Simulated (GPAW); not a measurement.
A self-consistent single point of the (110) slab of Nb (cut from a parent of space group no. 229; 3 atoms in the cell) with GPAW.

Computed with PBE, GPAW PAW datasets PBE (gpaw-data 1.0.1) (plane waves; GPAW).

The change in words: vacuum of 6 angstrom (first run: 14 Å); pbc: True → (True, True, False); poissonsolver: default → dipolelayer xy. Reference geometry:
```xyz
3
Lattice="2.8722 0.0000 0.0000 -3.8296 2.7079 0.0000 0.0000 0.0000 18.6902" Properties=species:S:1:pos:R:3 pbc="T T T"
Nb     0.0000     0.0000     7.0000
Nb     0.9574     1.3540     9.3451
Nb    -0.9574     2.7079    11.6902
```

Reference input (self-consistent single point, DFT PBE, plane waves, GPAW PAW datasets PBE (gpaw-data 1.0.1)): mode = pw; ecut = 550 eV; xc = PBE; kpts = 9 9 1; mesh shift (steps) = 0 0 0; occupations.name = fermi-dirac; occupations.width = 0.1 eV; nbands = -9; symmetry.symmorphic = false; symmetry.tolerance = 0.0005; maxiter = 150. This run's input differs from it in these lines:

```diff
@@ -1,3 +1,2 @@
 from ase import Atoms
-from ase.units import GPa
 from gpaw import GPAW
@@ -7,7 +6,7 @@
                     [-3.829564, 2.707911, 0.000000],
-                    [0.000000, 0.000000, 18.690194]],
-              scaled_positions=[[0.000000, 0.000000, 0.374528],
+                    [0.000000, 0.000000, 10.690192]],
+              scaled_positions=[[0.000000, 0.000000, 0.280631],
                                 [1.000000, 0.500000, 0.500000],
-                                [1.000000, 1.000000, 0.625472]],
-              pbc=True)
+                                [1.000000, 1.000000, 0.719369]],
+              pbc=(True, True, False))
 
@@ -19,2 +18,3 @@
             symmetry={'symmorphic': False, 'tolerance': 0.0005},
+            poissonsolver={'dipolelayer': 'xy'},
             maxiter=150,
@@ -29,4 +29,2 @@
 print(forces.round(5))
-stress = atoms.get_stress()
-print('Stress (GPa, Voigt):', (stress / GPa).round(4))
```

Output, abridged:

```
     iter     time        total  log10-change:
                         energy   eigst   dens
iter:   1 --:--:--   -31.480378
iter:   2 --:--:--   -30.677606   -0.95  -1.06
iter:   3 --:--:--   -30.140422   -1.34  -1.13
iter:   4 --:--:--   -29.155928   -0.66  -1.20
iter:   5 --:--:--   -29.128251   -1.26  -1.59
iter:   6 --:--:--   -29.048320   -1.92  -1.76
iter:   7 --:--:--   -29.056339   -2.18  -1.91
iter:   8 --:--:--   -29.024876   -2.43  -2.15
iter:   9 --:--:--   -29.015196   -2.74  -2.24
iter:  10 --:--:--   -29.015309c  -3.73  -2.82
iter:  11 --:--:--   -29.015048c  -4.84  -2.86
iter:  12 --:--:--   -29.014701c  -4.62  -2.93
iter:  13 --:--:--   -29.014795c  -4.66  -3.10
iter:  14 --:--:--   -29.014704c  -4.91  -3.14
iter:  15 --:--:--   -29.014330c  -4.66  -3.23
iter:  16 --:--:--   -29.014296c  -5.36  -3.62
iter:  17 --:--:--   -29.014300c  -6.27  -3.80
iter:  18 --:--:--   -29.014314c  -6.67  -3.83
iter:  19 --:--:--   -29.014315c  -6.88  -3.89
iter:  20 --:--:--   -29.014317c  -6.78  -4.11c
iter:  21 --:--:--   -29.014314c  -6.79  -4.40c
iter:  22 --:--:--   -29.014312c  -7.42c -4.60c
Converged after 22 iterations.

Dipole moment: (0.000000, 0.000000, -0.000000) |e|*Ang

Energy contributions relative to reference atoms: (reference = -311718.443367)

Kinetic:        -18.936470
Potential:       +3.030818
External:        +0.000000
XC:             -12.948633
Entropy (-ST):   -0.135857
Local:           -0.092098
SIC:             +0.000000
--------------------------
Free energy:    -29.082240
Extrapolated:   -29.014312

Dipole-layer corrected work functions: 4.677336, 4.677336 eV

Showing only first 2 kpts
 Kpt  Band  Eigenvalues  Occupancy
  0    17      5.64024    1.98984
  0    18      5.86459    1.90812
  0    19      6.02539    1.61236
  0    20      6.32204    0.35273

  1    17      5.68377    1.98433
  1    18      5.91580    1.85124
  1    19      6.31525    0.37291
  1    20      6.48746    0.07869

Fermi level: 6.16793

No gap
No difference between direct/indirect transitions
Energy (eV): -29.014312

Forces in eV/Ang:
  0 Nb    0.00000    0.00000    0.35118
  1 Nb    0.00000    0.00000    0.00000
  2 Nb    0.00000    0.00000   -0.35118
```

The run converged in 22 iterations. Against the reference run the free energy falls by 19.8 meV/atom and the largest force goes from 0.425 to 0.351 eV/Å. The full log also holds: “site-packages/gpaw/utilities/gpts.py:44: UserWarning: Initial realspace grid (16,27,60) inconsistent with symmetries.”. The full log also holds: “site-packages/gpaw/utilities/gpts.py:71: UserWarning: Using symmetrized grid: (27,27,60).”.

The starting cell has typed, rounded lattice constants, without a prior relaxation at this level. The slab is cut from that crystal, and its faces are unrelaxed. Its lattice was rescaled by up to half a per cent. Spin polarisation is off.

Cost on one core of a shared machine: roughly 3 min.
